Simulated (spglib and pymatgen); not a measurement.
The cell below is in an arbitrary setting: basis, origin, orientation and order of atoms are not standard.

```
CELL_PARAMETERS angstrom
      0.00000    -4.07037     7.42228
      6.43591     0.00000     0.00000
      6.43591     4.07037     0.00000
ATOMIC_POSITIONS crystal
  Os 0.04029 0.24569 0.43034
  Os 0.54029 0.42079 0.43034
  Os 0.92317 0.53791 0.81322
  Os 0.42317 0.36281 0.81322
  Si 0.60273 0.73082 0.49278
  Si 0.86073 0.97282 0.75078
  Si 0.10273 0.81078 0.49278
  Si 0.36073 0.05278 0.75078
  Zr 0.66698 0.46576 0.05703
  Zr 0.29648 0.31784 0.18653
  Zr 0.16698 0.94734 0.05703
  Zr 0.79648 0.83626 0.18653
```

### Question
Determine the space group and list the independent atoms.

### Answer
Orthorhombic, point group mmm, Pearson symbol oP12; the primitive cell holds 12 atoms. Sites, in one of the equivalent choices of origin:

Space group Pnma (No. 62); a = 6.436 Å, b = 4.070 Å, c = 7.422 Å, α = 90.00°, β = 90.00°, γ = 90.00°

```json
[
 {"atom": "Zr", "site": "4c", "symmetry": ".m.", "x": "0.0092", "y": "0.2500", "z": "0.1852"},
 {"atom": "Si", "site": "4c", "symmetry": ".m.", "x": "0.2100", "y": "0.7500", "z": "0.3790"},
 {"atom": "Os", "site": "4c", "symmetry": ".m.", "x": "0.1624", "y": "0.2500", "z": "0.5586"}
]
```

Coordinates from mp-1103293 of the Materials Project (computed, not measured). Analysis: spglib and pymatgen, 0.01 Å.
